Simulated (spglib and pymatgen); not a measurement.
## Dy2Cu(GeO3)4 structure problem

```cif
data_CuDy2Ge4O12
_chemical_formula_sum 'Dy2 Cu1 Ge4 O12'
_space_group_name_H-M_alt 'P-1'
_space_group_IT_number 2
_space_group_name_Hall '-P 1'
_cell_length_a 4.98726
_cell_length_b 7.28374
_cell_length_c 8.00867
_cell_angle_alpha 66.347
_cell_angle_beta 87.010
_cell_angle_gamma 77.022
loop_
_atom_site_label
_atom_site_type_symbol
_atom_site_symmetry_multiplicity
_atom_site_Wyckoff_symbol
_atom_site_fract_x
_atom_site_fract_y
_atom_site_fract_z
_atom_site_occupancy
Dy1 Dy 2 i 0.04520 0.76960 0.45190 1
Cu1 Cu 1 a 0.00000 0.00000 0.00000 1
Ge1 Ge 2 i 0.45960 0.16790 0.22320 1
Ge2 Ge 2 i 0.58050 0.61690 0.20490 1
O1 O 2 i 0.22560 0.06680 0.38770 1
O2 O 2 i 0.21150 0.42450 0.60890 1
O3 O 2 i 0.58400 0.34350 0.29000 1
O4 O 2 i 0.26610 0.30790 0.01040 1
O5 O 2 i 0.25430 0.77530 0.19360 1
O6 O 2 i 0.24880 0.00790 0.79690 1
```

**Question.** With the formal charges Dy +3, Cu +2, Ge +4, O -2, give the electrostatic site potentials and the Ewald energy per formula unit.

**Answer.** Ewald energy -778.32 eV per Dy2Cu(GeO3)4 (-75097 kJ/mol). Potentials: Dy (2i) -31.69 V, Cu (1a) -25.92 V, Ge (2i at 0.460, 0.168, 0.223) -43.90 V, Ge (2i at 0.581, 0.617, 0.205) -43.87 V, O (2i at 0.226, 0.067, 0.388) 24.08 V, O (2i at 0.212, 0.425, 0.609) 23.39 V, O (2i at 0.584, 0.344, 0.290) 27.78 V, O (2i at 0.266, 0.308, 0.010) 28.28 V, O (2i at 0.254, 0.775, 0.194) 25.06 V, O (2i at 0.249, 0.008, 0.797) 24.52 V (zero of potential: the cell average). This is the point-charge term alone, without repulsion, polarisation or covalency.

The structure is the DFT-relaxed one (GGA, GGA+U or r2SCAN) of Materials Project entry mp-22196. By spglib and pymatgen, symprec 0.01 Å.
